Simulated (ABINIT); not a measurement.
Planning a run of ABINIT 10.8.3 on SiC (Moissanite). The input:

```
acell 3*1.0 Angstrom
rprim 
  3.075999999976 0.000000000005 0.000000000000
  -1.537999999993 2.663894142018 0.000000000000
  0.000000000000 0.000000000000 5.048000000000
ntypat 2
znucl 14 6
natom 4
typat 1 1 2 2
xred 
  0.333333333333 0.666666666667 0.000000000000
  0.666666666667 0.333333333333 0.500000000000
  0.333333333333 0.666666666667 0.385000000000
  0.666666666667 0.333333333333 0.885000000000
pp_dirpath "pseudos"
pseudos "Si.upf, C.upf"
ecut 37
ngkpt 6 6 4
nshiftk 1
shiftk 0 0 0
kptopt 1
chksymbreak 0
istwfk *1
occopt 1
irdwfk 1
optdriver 3
nband 180
ecuteps 8.4
inclvkb 2
awtr 1
symchi 1
indata_prefix "in"
outdata_prefix "out"
tmpdata_prefix "tmp"
```

```sh
OMP_NUM_THREADS=1 mpirun -n 4 abinit run.abi > log
```

Q: Estimate wall time and host memory on 4 MPI ranks of Arm Neoverse N1, shared host.

It took 8.7 min; on shared hardware allow 4.3 min to 17 min. Peak host memory was 2.1 GiB.

[Paths, hosts, dates, memory and timing lines, banners, echoed tables and standing remarks are left out of the program output.]

[Logs are printed without paths, hosts, clocks, repeated set-up lines and the standing remarks that a program may print on its own settings, such as how far it seeks lower states.]

[Runs of the session that timed out or met a known fault of the program may be left out.]

[Hosts, paths, dates, database ids (printed as entryN), source tags and the programs' standing remarks are cut or masked in the printed files.]

[G0W0 gaps are taken among the corrected bands and points alone; a level outside them can change the order at an edge.]

[Where the unnamed code stands beside ABINIT at settings called matched, ABINIT's density can come from a denser mesh and the files from another edition; pairs whose starting gaps differed by over 0.03 eV were left out, so agreement reads better than it is.]
